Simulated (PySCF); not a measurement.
Gas-phase reaction: NO + N ⇌ N₂O

Energies from PySCF, thermal terms from the rigid-rotor harmonic-oscillator model, ideal gas at 1 bar. 'Table' is the NASA 1993 thermochemical table (part measured, part estimated). † marks an energy on the PBE0/def2-TZVP geometry and frequencies; other levels use their own. 6-31G* has spherical d functions here. Open shells (unrestricted): NO (multiplicity 2), N (multiplicity 4); the rest are closed-shell singlets. Spin-orbit splitting is ignored; it lowers the true energy and changes the entropy of NO.

M06-2X/def2-TZVP† gives ΔH°(298 K) = -477.1 kJ.

Q: What does HF/6-31G* give, and where does the table lie?

A: HF/6-31G*: -110.1 kJ. Table: -482.4 kJ.
